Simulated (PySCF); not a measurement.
CH₄O₂Si, SMILES O=C([SiH3])O. Atoms are numbered in the order given.

```xyz
8

O      1.0108     1.3000     0.2145
C      0.5420     0.1997     0.0733
O      1.3031    -0.9152     0.0656
Si    -1.3309    -0.1970    -0.1591
H      2.2255    -0.6288     0.1905
H     -1.5087    -0.9214    -1.4470
H     -2.0723     1.0894    -0.1671
H     -1.7749    -1.0587     0.9703
```
Charge 0, spin multiplicity 1.

Coordinates come from a ωB97X-D3(BJ)/def2-SVP optimisation. One conformer was computed; it need not be the lowest.

The numbers are results of r2SCAN/def2-TZVPD (PySCF), not measurements.

Mulliken values depend strongly on the basis, most of all with diffuse functions as here. ESP charges are fitted to the potential on shells at 1.4 to 2.0 van der Waals radii. Atomic charges (e):

| atom | IAO | ESP fit | meta-Löwdin | Mulliken |
|---|---|---|---|---|
| O1 | -0.44 | -0.48 | -0.43 | -0.50 |
| C2 | (withheld) | 0.54 | 0.32 | 0.54 |
| O3 | -0.48 | -0.54 | -0.46 | -0.35 |
| Si4 | (withheld) | 0.18 | 0.44 | 0.09 |
| H5 | 0.37 | 0.42 | 0.35 | 0.26 |
| H6 | (withheld) | -0.04 | -0.07 | -0.01 |
| H7 | (withheld) | -0.04 | -0.08 | -0.02 |
| H8 | (withheld) | -0.03 | -0.07 | -0.01 |

Task: Complete the blanks. (The exact figures need the calculation; the answer reports its results.)

Result: 
- C2, IAO: 0.29
- Si4, IAO: 0.57
- H6, IAO: -0.10
- H7, IAO: -0.10
- H8, IAO: -0.10
